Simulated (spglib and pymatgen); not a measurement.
This cell was written in a non-standard basis with a shifted origin.

```yaml
crystal:
  lattice:
    - [10.66750, -2.38552, -5.66602]
    - [-11.26640, 0.00000, 0.00000]
    - [-5.03430, 4.77104, 5.66602]
  atoms:
    - { symbol: Ca, position: [0.30025, 0.41528, 0.64475] }
    - { symbol: Ca, position: [0.47233, 0.08706, 0.23079] }
    - { symbol: Cu, position: [0.44247, 0.35792, 0.21586] }
    - { symbol: In, position: [0.24489, 0.07095, 0.61707] }
    - { symbol: In, position: [0.68945, 0.99178, 0.83935] }
    - { symbol: In, position: [0.14375, 0.56051, 0.06650] }
```

**Question.** Determine the space group and list the independent atoms.

**Answer.** Monoclinic, point group m, Pearson symbol mS12; the primitive cell holds 6 atoms. Sites, in one of the equivalent choices of origin:

Space group Cm (No. 8); a = 11.2664 Å, b = 4.7710 Å, c = 7.5794 Å, α = γ = 90.00°, β = 131.62°

```csv
atom,site,symmetry,x,y,z
Ca,2a,m,0.0410,0.5000,0.2910
Ca,2a,m,0.4553,0.0000,0.7049
In,2a,m,0.3577,0.5000,0.3186
In,2a,m,0.3175,0.5000,0.8692
In,2a,m,0.1591,0.0000,0.0964
Cu,2a,m,0.1695,0.0000,0.7199
```

Structure: Materials Project mp-1227717, relaxed with DFT. Analysis: spglib and pymatgen, 0.01 Å.
